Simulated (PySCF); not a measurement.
Gas-phase reaction: 2 GeF₄ + C₄H₆ (butadiene) ⇌ 2 GeH₂F₂ + CH₂F + 3 CF

Energies from PySCF, thermal terms from the rigid-rotor harmonic-oscillator model, ideal gas at 1 bar. † marks an energy on the PBE0/def2-TZVP geometry and frequencies; other levels use their own. MP2 and CCSD(T) freeze the core. 6-31G* has spherical d functions here. Open shells (unrestricted): CH₂F (multiplicity 2), CF (multiplicity 2); the rest are closed-shell singlets. Spin-orbit splitting is ignored; it lowers the true energy and changes the entropy of CF. B3LYP is the form with VWN-RPA correlation. Ge: all electrons, no relativistic terms. GeH₂F₂, CH₂F: computed as isolated molecules; such fragments, hydroxides, amides, oligomers or adducts are transient or little studied in the gas. MP2 isn't extrapolated to the basis-set limit. CCSD(T) isn't extrapolated to the basis-set limit.

| level | ΔH°(298 K), kJ |
|---|---|
| B3LYP/6-31G* | 1768 |
| B3LYP/def2-TZVP† | [?] |
| CCSD(T)/def2-SVP† | 1801 |
| CCSD(T)/def2-TZVPP† | [?] |
| MP2/def2-TZVPP† | 1959 |
| PBE/def2-TZVP† | 1822 |
| r2SCAN/def2-TZVP† | [?] |
| ωB97X-V/def2-TZVP† | [?] |

Q: Some entries are withheld; supply them.

A: 
- B3LYP/def2-TZVP†, ΔH°(298 K), kJ: 1769
- CCSD(T)/def2-TZVPP†, ΔH°(298 K), kJ: 1841
- r2SCAN/def2-TZVP†, ΔH°(298 K), kJ: 1840
- ωB97X-V/def2-TZVP†, ΔH°(298 K), kJ: 1810
